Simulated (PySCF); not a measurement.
Gas-phase reaction: SnI4 + 2 SnF2 = 2 SnI2 + SnF4

Computed with PySCF and rigid-rotor harmonic-oscillator thermochemistry at 1 bar. † marks an energy on the PBE0/def2-TZVP geometry and frequencies. MP2 freezes the core. All species are closed-shell singlets. B3LYP is the form with VWN-RPA correlation. I, Sn: scalar-relativistic def2 core potential, no spin-orbit coupling. MP2 isn't extrapolated to the basis-set limit.

```csv
level,"ΔH°(298 K), kJ"
B3LYP/def2-TZVP†,73
BLYP/def2-TZVP†,…
M06-2X/def2-TZVP†,65
MP2/def2-SVP†,…
PBE/def2-TZVP†,73
PBE0/def2-QZVP†,70
PBE0/def2-SVP†,62
r2SCAN/def2-TZVP†,70
LDA/def2-TZVP†,…
ωB97M-V/def2-TZVP†,92
ωB97X-V/def2-TZVP†,…
```

Problem. What belongs in the gaps?

Solution. 
- BLYP/def2-TZVP†, ΔH°(298 K), kJ: 75
- MP2/def2-SVP†, ΔH°(298 K), kJ: 57
- LDA/def2-TZVP†, ΔH°(298 K), kJ: 83
- ωB97X-V/def2-TZVP†, ΔH°(298 K), kJ: 93
